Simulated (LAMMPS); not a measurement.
Impacts of Si atoms on a fresh (001) slab of C (diamond structure) at 300 K, 45° from the normal (azimuth 22°), up to 40 at each energy; slab depth and time followed grow with the energy.

Method: classical MD, pair style tersoff/zbl, file SiC.tersoff.zbl (LAMMPS).

| energy (eV) | mean depth of stopped ions | reflected | sputter yield | vacant sites below 4 Å |
|---|---|---|---|---|
| 20 | -0.97 ± 0.06 Å | 0 of 40 | 0 atoms/ion | 0 |
| 50 | ? | 1 of 40 | 0.10 ± 0.05 atoms/ion | 0 |
| 100 | -0.4 ± 0.1 Å | 0 of 40 | 0.47 ± 0.08 atoms/ion | 0 |
| 200 | 0.7 ± 0.2 Å | 0 of 32 | ? | 0 |
| 300 | ? | 1 of 19 | 1.6 ± 0.3 atoms/ion | ? |
| 500 | 3.5 ± 0.4 Å | 0 of 16 | 1.4 ± 0.3 atoms/ion | 0.5 ± 0.2 |
| 750 | 4.7 ± 0.6 Å | 0 of 13 | 2.1 ± 0.4 atoms/ion | 1.8 ± 0.3 |
| 1000 | 7.7 ± 0.8 Å | ? | 1.7 ± 0.6 atoms/ion | ? |

Q: What belongs in the gaps?

A: 
- 200, sputter yield: 1.2 ± 0.1 atoms/ion
- 1000, vacant sites below 4 Å: 3.4 ± 0.5
- 50, mean depth of stopped ions: -0.51 ± 0.07 Å
- 300, vacant sites below 4 Å: 0.16 ± 0.09
- 300, mean depth of stopped ions: 2.3 ± 0.3 Å
- 1000, reflected: 0 of 9

Caution: no electronic stopping, which lengthens ranges.

Caution: depths under zero lie above the old surface, the extra atoms can include the ion, and sites are counted after a short relaxation.

Caution: the (001) face starts bulk-cut, without dimer rows.
